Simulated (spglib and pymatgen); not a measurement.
Space group Pm-3m (No. 221); a = 4.739 Å, b = 4.739 Å, c = 4.739 Å, α = 90.00°, β = 90.00°, γ = 90.00°

| atom | site | symmetry | x | y | z |
|---|---|---|---|---|---|
| Pm | 3c | 4/mm.m | 0.0000 | 0.5000 | 0.5000 |
| Si | 1a | m-3m | 0.0000 | 0.0000 | 0.0000 |

### Question
Decompose the zone-centre vibrations into irreducible representations and say which are IR or Raman active.

### Answer
Point group m-3m, 4 atoms in the primitive cell, 12 modes. Γ = 3T1u + T2u. Acoustic: T1u. IR active: 2T1u. Raman active: none. Silent: T2u. (Labels as in phonopy's character tables, standard setting.)

### Question
Which tensor components does the point group allow?

### Answer
* **Point group**: m-3m
* **Centre of inversion**: yes
* **Chiral (Sohncke) group**: no
* **Spontaneous polarisation**: forbidden
* **Dielectric tensor**: 1 independent; non-zero ε11, ε22, ε33
* **Piezoelectric tensor**: all zero
* **Elastic tensor**: 3 independent; non-zero C11, C12, C13, C22, C23, C33, C44, C55, C66

(Cartesian frame: a along x, b in the xy plane; Voigt indices.)

The structure is the DFT-relaxed one (GGA, GGA+U or r2SCAN) of Materials Project entry mp-867165. By spglib and pymatgen, symprec 0.01 Å.
